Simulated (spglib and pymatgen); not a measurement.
## ErInAu in P-62m

Space group P-62m (No. 189); a = b = 7.625 Å, c = 3.983 Å, α = β = 90.00°, γ = 120.00°

| atom | site | symmetry | x | y | z |
|---|---|---|---|---|---|
| Er | 3g | m2m | 0.4043 | 0.4043 | 0.5000 |
| In | 3f | m2m | 0.0000 | 0.2605 | 0.0000 |
| Au | 2c | -6.. | 0.3333 | 0.6667 | 0.0000 |
| Au | 1b | -62m | 0.0000 | 0.0000 | 0.5000 |

The cell is strained by +2 % along [111]; perpendicular directions and fractional coordinates are kept.

### Question
Which space group has the crystal after this change?

### Answer
Monoclinic, point group m (order 2, from 12), Pearson symbol mS18. Sites in one of the equivalent settings:

Space group Cm (No. 8); a = 7.745 Å, b = 13.207 Å, c = 4.000 Å, α = 90.00°, β = 90.93°, γ = 90.00°

```
atom  site  symmetry       x       y       z
----  ----  --------  ------  ------  ------
Er      4b         1  0.2979  0.2979  0.5000
Er      2a         m  0.9043  0.5000  0.5000
In      4b         1  0.1302  0.1302  0.0000
In      2a         m  0.7395  0.0000  0.0000
Au      4b         1  0.0000  0.3333  0.0000
Au      2a         m  0.5000  0.5000  0.5000
```

Structure: Materials Project mp-30375, relaxed with DFT. By spglib and pymatgen, symprec 0.01 Å.
